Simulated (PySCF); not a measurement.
Gas-phase reaction: CH3C(CH3)2CH3 + C3H4 (propyne) = 4 C2H4

Method: PySCF energies (xtb for GFN2) plus ideal-gas RRHO corrections (1 bar). Table values come from the NASA 1993 polynomials. † marks an energy on the PBE0/def2-TZVP geometry and frequencies; other levels use their own. 6-31G* has spherical d functions here. All species are closed-shell singlets. B3LYP is the form with VWN-RPA correlation. The table's entry may be an old estimate for CH3C(CH3)2CH3 (not checked at source).

| level | ΔH°(298 K), kJ |
|---|---|
| table | 192.5 |
| B3LYP/6-31G* | ___ |
| B3LYP/def2-TZVP† | 137.1 |
| BLYP/def2-TZVP† | ___ |
| GFN2-xTB | 323.5 |
| HF/def2-TZVP† | ___ |
| M06-2X/def2-TZVP† | 205.8 |
| PBE/def2-SVP | 209.9 |
| PBE0/def2-TZVP | 205.2 |
| LDA/def2-TZVP† | 286.2 |
| ωB97M-V/def2-TZVP† | ___ |

Problem. Complete the blanks.

Solution. 
- B3LYP/6-31G*, ΔH°(298 K), kJ: 181.4
- BLYP/def2-TZVP†, ΔH°(298 K), kJ: 102.7
- HF/def2-TZVP†, ΔH°(298 K), kJ: 123.6
- ωB97M-V/def2-TZVP†, ΔH°(298 K), kJ: 199.2
